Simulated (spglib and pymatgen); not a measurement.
Space group I4/mmm (No. 139); a = 4.195 Å, b = 4.195 Å, c = 13.255 Å, α = 90.00°, β = 90.00°, γ = 90.00°

| atom | site | symmetry | x | y | z |
|---|---|---|---|---|---|
| Rb | 4e | 4mm | 0.0000 | 0.0000 | 0.3566 |
| Cu | 2a | 4/mmm | 0.0000 | 0.0000 | 0.0000 |
| F | 4e | 4mm | 0.0000 | 0.0000 | 0.1444 |
| F | 4c | mmm. | 0.0000 | 0.5000 | 0.0000 |

Problem. List all atoms of the conventional cell.

Solution. 14 atoms, in fractional coordinates:

```csv
atom,x,y,z
Rb,0.0000,0.0000,0.3566
Rb,0.0000,0.0000,0.6434
Rb,0.5000,0.5000,0.1434
Rb,0.5000,0.5000,0.8566
Cu,0.0000,0.0000,0.0000
Cu,0.5000,0.5000,0.5000
F,0.0000,0.0000,0.1444
F,0.0000,0.0000,0.8556
F,0.5000,0.5000,0.3556
F,0.5000,0.5000,0.6444
F,0.0000,0.5000,0.0000
F,0.0000,0.5000,0.5000
F,0.5000,0.0000,0.0000
F,0.5000,0.0000,0.5000
```

The structure is the DFT-relaxed one (GGA, GGA+U or r2SCAN) of Materials Project entry mp-1025177. By spglib and pymatgen, symprec 0.01 Å.
